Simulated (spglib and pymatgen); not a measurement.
# NdSnPt in Pnma

Space group Pnma (No. 62); a = 7.463 Å, b = 4.629 Å, c = 8.060 Å, α = β = γ = 90.00°

```json
[
 {"atom": "Nd", "site": "4c", "symmetry": ".m.", "x": "0.0123", "y": "0.2500", "z": "0.6954"},
 {"atom": "Sn", "site": "4c", "symmetry": ".m.", "x": "0.1766", "y": "0.2500", "z": "0.0837"},
 {"atom": "Pt", "site": "4c", "symmetry": ".m.", "x": "0.2900", "y": "0.2500", "z": "0.4092"}
]
```

Expand the sites to the full conventional cell.

12 atoms, in fractional coordinates:

| atom | x | y | z |
|---|---|---|---|
| Nd | 0.0123 | 0.2500 | 0.6954 |
| Nd | 0.4877 | 0.7500 | 0.1954 |
| Nd | 0.5123 | 0.2500 | 0.8046 |
| Nd | 0.9877 | 0.7500 | 0.3046 |
| Sn | 0.1766 | 0.2500 | 0.0837 |
| Sn | 0.3234 | 0.7500 | 0.5837 |
| Sn | 0.6766 | 0.2500 | 0.4163 |
| Sn | 0.8234 | 0.7500 | 0.9163 |
| Pt | 0.2100 | 0.7500 | 0.9092 |
| Pt | 0.2900 | 0.2500 | 0.4092 |
| Pt | 0.7100 | 0.7500 | 0.5908 |
| Pt | 0.7900 | 0.2500 | 0.0908 |

The structure is the DFT-relaxed one (GGA, GGA+U or r2SCAN) of Materials Project entry mp-20347. Analysis: spglib and pymatgen, 0.01 Å.
